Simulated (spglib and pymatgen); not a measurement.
Space group Cmcm (No. 63); a = 4.278 Å, b = 16.799 Å, c = 4.211 Å, α = β = γ = 90.00°

| atom | site | symmetry | x | y | z |
|---|---|---|---|---|---|
| Ce | 4c | m2m | 0.0000 | 0.6040 | 0.2500 |
| Si | 4c | m2m | 0.0000 | 0.0356 | 0.7500 |
| Si | 4c | m2m | 0.0000 | 0.2509 | 0.2500 |
| Pt | 4c | m2m | 0.0000 | 0.1791 | 0.7500 |

Q: Generate every atomic position in the conventional cell.

A: 16 atoms, in fractional coordinates:

```json
[
 {"atom": "Ce", "x": "0.0000", "y": "0.3960", "z": "0.7500"},
 {"atom": "Ce", "x": "0.0000", "y": "0.6040", "z": "0.2500"},
 {"atom": "Ce", "x": "0.5000", "y": "0.1040", "z": "0.2500"},
 {"atom": "Ce", "x": "0.5000", "y": "0.8960", "z": "0.7500"},
 {"atom": "Si", "x": "0.0000", "y": "0.0356", "z": "0.7500"},
 {"atom": "Si", "x": "0.0000", "y": "0.9644", "z": "0.2500"},
 {"atom": "Si", "x": "0.5000", "y": "0.4644", "z": "0.2500"},
 {"atom": "Si", "x": "0.5000", "y": "0.5356", "z": "0.7500"},
 {"atom": "Si", "x": "0.0000", "y": "0.2509", "z": "0.2500"},
 {"atom": "Si", "x": "0.0000", "y": "0.7491", "z": "0.7500"},
 {"atom": "Si", "x": "0.5000", "y": "0.2491", "z": "0.7500"},
 {"atom": "Si", "x": "0.5000", "y": "0.7509", "z": "0.2500"},
 {"atom": "Pt", "x": "0.0000", "y": "0.1791", "z": "0.7500"},
 {"atom": "Pt", "x": "0.0000", "y": "0.8209", "z": "0.2500"},
 {"atom": "Pt", "x": "0.5000", "y": "0.3209", "z": "0.2500"},
 {"atom": "Pt", "x": "0.5000", "y": "0.6791", "z": "0.7500"}
]
```

Structure: Materials Project mp-3284, relaxed with DFT. By spglib and pymatgen, symprec 0.01 Å.
